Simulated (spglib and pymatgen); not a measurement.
## Eu(InAu)3 in Pmmn

Space group Pmmn, origin choice 1 (No. 59); a = 4.568 Å, b = 7.741 Å, c = 9.182 Å, α = β = γ = 90.00°

```
atom  site  symmetry       x       y       z
----  ----  --------  ------  ------  ------
Eu      2b       mm2  0.5000  0.0000  0.2243
In      2a       mm2  0.0000  0.0000  0.8670
In      4e       m..  0.0000  0.2997  0.3850
Au      4e       m..  0.0000  0.2649  0.0908
Au      2a       mm2  0.0000  0.0000  0.5513
```

The cell is strained by -3 % along [110]; perpendicular directions and fractional coordinates are kept.

Q: Give the symmetry of the changed crystal and its independent sites.

A: Monoclinic, point group 2/m (order 4, from 8), Pearson symbol mP14. Geometry alone; nothing is said of energy. Sites in one of the equivalent settings:

Space group P2/c (No. 13); a = 4.533 Å, b = 9.182 Å, c = 8.718 Å, α = γ = 90.00°, β = 119.79°

```
atom  site  symmetry       x       y       z
----  ----  --------  ------  ------  ------
Eu      2f         2  0.5000  0.2243  0.7500
In      2e         2  0.0000  0.1330  0.2500
In      4g         1  0.2997  0.3850  0.0497
Au      4g         1  0.2649  0.0908  0.0149
Au      2e         2  0.0000  0.4487  0.2500
```

Structure: Materials Project mp-606777, relaxed with DFT. By spglib and pymatgen, symprec 0.01 Å.
